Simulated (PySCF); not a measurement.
Gas-phase reaction: 2 CH₃OH + C₃H₄ (propyne) ⇌ 4 CH₃ + CO₂

Method: PySCF energies plus ideal-gas RRHO corrections (1 bar). The comparison is the NASA 1993 polynomial table, which mixes measured and estimated data. † marks an energy on the PBE0/def2-TZVP geometry and frequencies; other levels use their own. MP2 and CCSD(T) freeze the core. Open shells (unrestricted): CH₃ (multiplicity 2); the rest are closed-shell singlets. B3LYP is the form with VWN-RPA correlation. MP2 isn't extrapolated to the basis-set limit; its ΔH°(298 K) is 352.6 kJ in def2-SVP and 405.8 kJ in def2-TZVPP. CCSD(T) isn't extrapolated to the basis-set limit; its ΔH°(298 K) is 341.3 kJ in def2-SVP and 383.0 kJ in def2-TZVPP. The harmonic model lacks anharmonicity and excited electronic states, which grow with temperature; levels with a mode under 35 cm⁻¹ are left out. Internal rotation in CH₃OH is treated as a harmonic vibration of one conformer, which makes the entropy rough.

log10 K (1 bar standard state):

```
T (K)  table  B3LYP/def2-TZVP†  CCSD(T)/def2-SVP†  MP2/def2-TZVPP†  PBE/def2-SVP  PBE/def2-TZVP†
-----  -----  ----------------  -----------------  ---------------  ------------  --------------
1000    -7.1              -3.1               -3.1             -6.5          -4.6            -4.6
1400    -0.9               2.0                2.0             -0.4           1.0             1.0
1600     1.1               3.6                3.6              1.5           2.8             2.7
1800     2.6               4.8                4.8              3.0           4.1             4.0
2000     3.8               5.8                5.8              4.1           5.2             5.1
```
Ten kJ in ΔG° is worth 0.52 decades in K at 1000 K and 0.26 at 2000 K.
